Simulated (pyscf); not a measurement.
6 gas-phase steps of one pattern: four-centre exchange on the singlet surface, Al–H + O–Si or B–H + O–Si or Ga–H + O–Si broken and Al–O + H–Si or B–O + H–Si or Ga–O + H–Si formed. Optimised with ωB97X-D3(BJ)/def2-SVP in PySCF. Electronic energies in kcal/mol, between the relaxed ends of the descent from the saddle (adducts or complexes of the species named), with the reactant end as zero; ΔE‡ and ΔE at ωB97X-D3(BJ)/def2-TZVP. Rows were drawn at random from the steps of this pattern with a verified saddle, stable references and a bound adduct at one end at least.

| row | step | ΔE | ΔE‡ |
|---|---|---|---|
| 1 | HO–SiH₃ + F–BH–F → HO–B(F)–F + SiH₄ | -6.4 | 18.3 |
| 2 | H₃C–AlH₂ + HO–SiH₃ -> H₃C–AlH–OH + SiH₄ | +1.5 | ? |
| 3 | AlH₃ + HO–SiH₃ → HO–AlH₂ + SiH₄ | +2.6 | 10.0 |
| 4 | H₂Al–Cl + HO–SiH₃ → HO–AlH–Cl + SiH₄ | +4.1 | 12.3 |
| 5 | Cl–GaH₂ + HO–SiH₃ → HO–GaH–Cl + SiH₄ | +16.1 | 22.2 |
| 6 | HO–GaH–OH + HO–SiH₃ → HO–Ga(OH)–OH + SiH₄ | +17.7 | 24.2 |

### Question
Fit ΔE‡ = a + b·ΔE to the other rows and predict row 2.

### Answer
Over the 5 complete rows the means are +6.8 (ΔE) and 17.4 (ΔE‡); least squares gives b = 0.38 and a = 14.8 kcal/mol, with residuals of 4.3 kcal/mol (root mean square; largest 5.9, row 1). For row 2: 14.8 + 0.38 × (+1.5) = 15.4 kcal/mol. The computed barrier is 8.9 kcal/mol, 6.5 under the line. The scatter is large against the spread of the barriers, so the line says little here. Each barrier is that of the saddle found. Elements up to Kr have no core potential and no relativistic terms here.
